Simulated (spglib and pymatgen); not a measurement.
Simulated powder pattern, Co Kα, λ = 1.79026 Å (kinematic, ideal powder, no thermal factors, no anomalous dispersion; the 14 strongest lines at most, above 1 %, up to 2θ = 90°):

| 2θ (°) | I/Imax (%) |
|---|---|
| 15.96 | 100 |
| 19.55 | 10.0 |
| 20.15 | 23 |
| 22.24 | 17 |
| 32.25 | 9.9 |
| 35.88 | 18 |
| 40.54 | 40 |
| 40.58 | 81 |
| 51.80 | 15 |
| 56.14 | 12 |
| 56.47 | 24 |
| 60.88 | 21 |
| 61.25 | 11 |
| 76.06 | 9.8 |

Pick the candidate that matches the pattern.
A. TiBr4, P2₁/c (No. 14), a = 10.4442 Å, b = 7.0065 Å, c = 10.4711 Å, α = γ = 90.00°, β = 101.77°
B. TiCl3, C2/m (No. 12), a = 6.1318 Å, b = 10.5427 Å, c = 19.3379 Å, α = γ = 90.00°, β = 90.25°
C. TcCl3, R-3m, hexagonal axes (No. 166), a = b = 10.2037 Å, c = 21.5773 Å, α = β = 90.00°, γ = 120.00°
D. TiNi, P-3 (No. 147), a = b = 7.2189 Å, c = 5.3125 Å, α = β = 90.00°, γ = 120.00°

B, TiCl3, C2/m (No. 12), a = 6.1318 Å, b = 10.5427 Å, c = 19.3379 Å, α = γ = 90.00°, β = 90.25°

Other candidates: TcCl3, DFT-relaxed, Materials Project mp-1190915; TiNi, DFT-relaxed, Materials Project mp-2716; TiBr4, DFT-relaxed, Materials Project mp-27634.

Structure: Materials Project mp-571377, relaxed with DFT. By spglib and pymatgen, symprec 0.01 Å.
